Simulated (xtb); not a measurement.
C3H12AlN, triplet, geometry from GFN2-xTB (such geometries of metal compounds can be far from the true shape) (a higher spin typed on purpose: for a closed-shell molecule this is an excited state). Base run: GFN0-xTB run with xtb 6.7.1.

xtb was given this input:
```
$ xtb mol.xyz --gfn 0 --uhf 2 --json

# file mol.xyz
17

Al    -0.03663179     0.39915681     0.58790440
C     -0.17493432     1.83392694    -0.98099206
H     -0.30397671     1.49787952    -2.01285811
H      0.73341147     2.44063675    -0.92878706
H     -1.01411264     2.48444060    -0.73098675
C      0.19775771    -1.57416338     1.35614786
H      1.17568708    -1.60376214     1.84470930
H      0.12562416    -2.43061487     0.68115532
H     -0.55719065    -1.69389244     2.13435661
C     -1.86109744    -0.40086464    -0.28777341
H     -2.49059246     0.44141122    -0.54092996
H     -2.33053670    -1.02222218     0.46277468
H     -1.62619721    -0.98225694    -1.17303615
N      1.70780573    -0.30824805    -0.72183217
H      2.36409413    -0.90778269    -0.23523763
H      2.21580267     0.44827182    -1.16516871
H      1.25920433    -0.85680439    -1.45021791
```

Variants of this job, named by their change:

```tsv
change	ΔE vs base (kcal/mol)
base	0.000
file = coord	0.000
etemp = 5000	-8.29
etemp = 10	0.000
acc = 30	0.000
etemp = 1000	-0.042
```
